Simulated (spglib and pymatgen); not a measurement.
Space group Fm-3m (No. 225); a = b = c = 8.821 Å, α = β = γ = 90.00°

| atom | site | symmetry | x | y | z |
|---|---|---|---|---|---|
| K | 8c | -43m | 0.2500 | 0.2500 | 0.2500 |
| K | 4b | m-3m | 0.5000 | 0.5000 | 0.5000 |
| Rh | 4a | m-3m | 0.0000 | 0.0000 | 0.0000 |
| F | 24e | 4m.m | 0.0000 | 0.0000 | 0.2241 |

**Question.** Decompose the zone-centre vibrations into irreducible representations and say which are IR or Raman active.

**Answer.** Point group m-3m, 10 atoms in the primitive cell, 30 modes. Γ = A1g + Eg + T1g + 2T2g + 5T1u + T2u. Acoustic: T1u. IR active: 4T1u. Raman active: A1g + Eg + 2T2g. Silent: T1g + T2u. (Labels as in phonopy's character tables, standard setting.)

The structure is the DFT-relaxed one (GGA, GGA+U or r2SCAN) of Materials Project entry mp-1111856. By spglib and pymatgen, symprec 0.01 Å.
